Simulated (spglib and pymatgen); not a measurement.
RbPrO2 in R-3m

Space group R-3m, hexagonal axes (No. 166); a = 3.680 Å, b = 3.680 Å, c = 19.698 Å, α = 90.00°, β = 90.00°, γ = 120.00°

```csv
atom,site,symmetry,x,y,z
Rb,3a,-3m,0.0000,0.0000,0.0000
Pr,3b,-3m,0.0000,0.0000,0.5000
O,6c,3m,0.0000,0.0000,0.2279
```

Generate every atomic position in the conventional cell.

12 atoms, in fractional coordinates:

```
atom       x       y       z
----  ------  ------  ------
Rb    0.0000  0.0000  0.0000
Rb    0.3333  0.6667  0.6667
Rb    0.6667  0.3333  0.3333
Pr    0.0000  0.0000  0.5000
Pr    0.3333  0.6667  0.1667
Pr    0.6667  0.3333  0.8333
O     0.0000  0.0000  0.2279
O     0.0000  0.0000  0.7721
O     0.3333  0.6667  0.4388
O     0.3333  0.6667  0.8946
O     0.6667  0.3333  0.1054
O     0.6667  0.3333  0.5612
```

Structure: Materials Project mp-1101401, relaxed with DFT. Worked out with spglib and pymatgen to 0.01 Å.
